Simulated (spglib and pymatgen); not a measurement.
## VBiO₄ in I4₁/amd

Space group I4₁/amd, origin choice 1 (No. 141); a = b = 7.3015 Å, c = 6.4381 Å, α = β = γ = 90.00°

```csv
atom,site,symmetry,x,y,z
V,4b,-4m2,0.0000,0.0000,0.5000
Bi,4a,-4m2,0.0000,0.0000,0.0000
O,16h,.m.,0.3185,0.0000,0.0793
```

Question: Decompose the zone-centre vibrations into irreducible representations and say which are IR or Raman active.

Answer: Point group 4/mmm, 12 atoms in the primitive cell, 36 modes. Γ = 2A1g + A2g + 4B1g + B2g + 5Eg + A1u + 4A2u + B1u + 2B2u + 5Eu. Acoustic: A2u + Eu. IR active: 3A2u + 4Eu. Raman active: 2A1g + 4B1g + B2g + 5Eg. Silent: A2g + A1u + B1u + 2B2u. (Labels as in phonopy's character tables, standard setting.)

Structure: Materials Project mp-545850, relaxed with DFT. (spglib and pymatgen; tolerance 0.01 Å.)
